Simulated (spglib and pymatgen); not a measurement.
# Sr3MnRuO7: one structure

Space group I4mm (No. 107); a = b = 3.952 Å, c = 20.465 Å, α = β = γ = 90.00°

| atom | site | symmetry | x | y | z |
|---|---|---|---|---|---|
| Sr | 2a | 4mm | 0.0000 | 0.0000 | 0.6862 |
| Sr | 2a | 4mm | 0.0000 | 0.0000 | 0.3190 |
| Sr | 2a | 4mm | 0.0000 | 0.0000 | 0.4932 |
| Mn | 2a | 4mm | 0.0000 | 0.0000 | 0.9000 |
| Ru | 2a | 4mm | 0.0000 | 0.0000 | 0.0969 |
| O | 2a | 4mm | 0.0000 | 0.0000 | 0.8060 |
| O | 2a | 4mm | 0.0000 | 0.0000 | 0.1954 |
| O | 4b | 2mm. | 0.0000 | 0.5000 | 0.4042 |
| O | 4b | 2mm. | 0.0000 | 0.5000 | 0.0976 |
| O | 2a | 4mm | 0.0000 | 0.0000 | 0.9998 |

Question: Which reflections appear in the electron diffraction pattern down [010]?

Answer: one of each Friedel pair, out to 0.52 1/Å (kinematic intensities, thin crystal, no double diffraction; above 0.5 % of the strongest):

```tsv
hkl	g (1/Å)	d (Å)	I (%)
002	0.098	10.233	1.2
004	0.195	5.116	6.3
103	0.292	3.420	1.8
1 0 -3	0.292	3.420	1.8
006	0.293	3.411	2.8
105	0.352	2.843	53
1 0 -5	0.352	2.843	53
008	0.391	2.558	4.6
107	0.425	2.350	4.9
1 0 -7	0.425	2.350	4.9
0 0 10	0.489	2.047	75
200	0.506	1.976	100
109	0.507	1.971	7.5
1 0 -9	0.507	1.971	7.5
202	0.515	1.940	0.7
2 0 -2	0.515	1.940	0.7
```

The structure is the DFT-relaxed one (GGA, GGA+U or r2SCAN) of Materials Project entry mp-1218426. (spglib and pymatgen; tolerance 0.01 Å.)
